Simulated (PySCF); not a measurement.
Species: sum formula H3SiO3Br, net charge 0, singlet state. SMILES: O[Si](O)(O)Br
Coordinates optimised at B3LYP-D3(BJ)/def2-TZVP (unnamed code):
```xyz
8

Si     0.2120    -0.2105    -0.8024
Br    -0.3440     0.3416     1.3022
O      0.9340     1.0566    -1.5165
O     -1.1300    -0.6090    -1.6250
O      1.2306    -1.4746    -0.7742
H      0.4831     1.9049    -1.5170
H     -1.7120    -1.2813    -1.2612
H      2.0259    -1.4149    -0.2386
```

Dispersion corrections to the total energy (kcal/mol) from the dftd3 and dftd4 libraries through PySCF: D3(BJ) without and D4 with the three-body term, each with the damping fitted for the functional named.

```tsv
functional	D3(BJ)	D4
HF	-32.52	-16.35
BP86	-7.44	-6.59
HSE06	-3.07	-3.81
CAM-B3LYP	-3.67	(withheld)
B3LYP	-7.81	-7.88
TPSSh	-5.09	(withheld)
B2PLYP	-3.87	(withheld)
```

**Question.** Some entries are withheld; supply them.

**Answer.** 
- CAM-B3LYP, D4: -4.16
- TPSSh, D4: -5.88
- B2PLYP, D4: -3.35
